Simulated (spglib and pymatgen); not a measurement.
**Ba3GaN3 in P6₃/m**

Space group P6₃/m (No. 176); a = b = 8.080 Å, c = 5.791 Å, α = β = 90.00°, γ = 120.00°

| atom | site | symmetry | x | y | z |
|---|---|---|---|---|---|
| Ba | 6h | m.. | 0.3619 | 0.2927 | 0.2500 |
| Ga | 2c | -6.. | 0.3333 | 0.6667 | 0.2500 |
| N | 6h | m.. | 0.1092 | 0.4183 | 0.2500 |

All Ga atoms are moved by 0.15 Å along [110], the rest is kept.

Task: Which space group has the crystal after this change?

Result: Monoclinic, point group m (order 2, from 12), Pearson symbol mP14. Sites in one of the equivalent settings:

Space group Pm (No. 6); a = 8.080 Å, b = 5.791 Å, c = 8.080 Å, α = 90.00°, β = 120.00°, γ = 90.00°

```csv
atom,site,symmetry,x,y,z
Ba,1b,m,0.9308,0.5000,0.6381
Ba,1a,m,0.0692,0.0000,0.3619
Ba,1a,m,0.2927,0.0000,0.9308
Ba,1b,m,0.7073,0.5000,0.0692
Ba,1b,m,0.3619,0.5000,0.2927
Ba,1a,m,0.6381,0.0000,0.7073
Ga,1a,m,0.6852,0.0000,0.3519
Ga,1b,m,0.3519,0.5000,0.6852
N,1a,m,0.8908,0.0000,0.5817
N,1b,m,0.1092,0.5000,0.4183
N,1b,m,0.3092,0.5000,0.8908
N,1a,m,0.6908,0.0000,0.1092
N,1a,m,0.4183,0.0000,0.3092
N,1b,m,0.5817,0.5000,0.6908
```

The structure is the DFT-relaxed one (GGA, GGA+U or r2SCAN) of Materials Project entry mp-1029573. By spglib and pymatgen, symprec 0.01 Å.
